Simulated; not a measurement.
**Convergence series on LuBi2ClO4 (P1, 8 atoms in the cell)**

```
CELL_PARAMETERS angstrom
      3.85715     0.00000     0.00000
      0.00000     3.85715     0.00000
      0.00000     0.00000     9.01524
ATOMIC_POSITIONS crystal
  Lu 0.00221 0.00207 0.00080
  Bi 0.50224 0.50356 0.27572
  Bi 0.49783 0.49734 0.72224
  Cl 0.00424 0.99828 0.50055
  O  0.49184 0.99682 0.85045
  O  0.50718 0.99768 0.14914
  O  0.00168 0.50073 0.85241
  O  0.99279 0.50352 0.14870
```

Method of the run: PBE0, default PAW files made with PBE (plane waves).

The starting cell comes from a database of computed structures (which also holds hypothetical and non-ambient phases and stackings), without a prior relaxation at this level. Its atoms were displaced at random from the sites of space group no. 123. Spin-orbit coupling is off. In the base run, with a pressure of about -3 GPa the cell is away from its equilibrium volume at this level. In the base run, forces exceed 1 eV/Å. The program's pressure includes its estimate of the finite-basis (Pulay) stress. Another mesh or the band path of this cell gives a smaller gap, so this value is not converged in the mesh.

Held fixed: basis.ecutwfc = 30.9 Ry; hamiltonian.xc = pbe0; hamiltonian.pseudopotentials = {kind: paw} (the program's default PAW files); scf.occupations.method = fixed.

ΔF is the free energy per atom less that of the last row (5 5 2).

| kpoints.mp_grid.grid | ΔF (meV/atom) | pressure (GPa) | largest force (eV/Å) | gap on the mesh (eV) | k-points | iterations |
|---|---|---|---|---|---|---|
| 2 2 1 | 34.2 | -2.51 | 1.788 | 3.409 | 4 | 21 |
| 3 3 1 | 8.2 | -3.32 | 1.437 | 3.396 | 5 | 20 |
| 3 3 2 | 0.55 | -3.47 | 1.300 | 3.288 | 10 | 19 |
| 5 5 2 | 0.00 | -3.42 | 1.299 | 3.206 | 26 | 20 |

Largest force within 0.01 eV/Å of the last row: from kpoints.mp_grid.grid = 3 3 2 on; the one before it is off by 0.14 eV/Å. Only the last setting checks this, so the series should go further.

Pressure within 0.5 GPa of the last row: from kpoints.mp_grid.grid = 3 3 1 on; the one before it is off by 0.91 GPa. The value it settles on is -3.4 GPa at this level of theory and with the other settings as held.

The gap is read on the k-point mesh of the run and can differ from the gap over the whole zone at this level.

Keys are those of the program.
